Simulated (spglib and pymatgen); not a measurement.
Space group Pnma (No. 62); a = 5.7279 Å, b = 3.6604 Å, c = 6.8681 Å, α = 90.00°, β = 90.00°, γ = 90.00°

```csv
atom,site,symmetry,x,y,z
Mn,4c,.m.,0.0273,0.2500,0.1840
Co,4c,.m.,0.1579,0.2500,0.5597
Si,4c,.m.,0.2334,0.7500,0.3768
```

Problem. Decompose the zone-centre vibrations into irreducible representations and say which are IR or Raman active.

Solution. Point group mmm, 12 atoms in the primitive cell, 36 modes. Γ = 6Ag + 3B1g + 6B2g + 3B3g + 3Au + 6B1u + 3B2u + 6B3u. Acoustic: B1u + B2u + B3u. IR active: 5B1u + 2B2u + 5B3u. Raman active: 6Ag + 3B1g + 6B2g + 3B3g. Silent: 3Au. (Labels as in phonopy's character tables, standard setting.)

Structure: Materials Project mp-19809, relaxed with DFT. By spglib and pymatgen, symprec 0.01 Å.
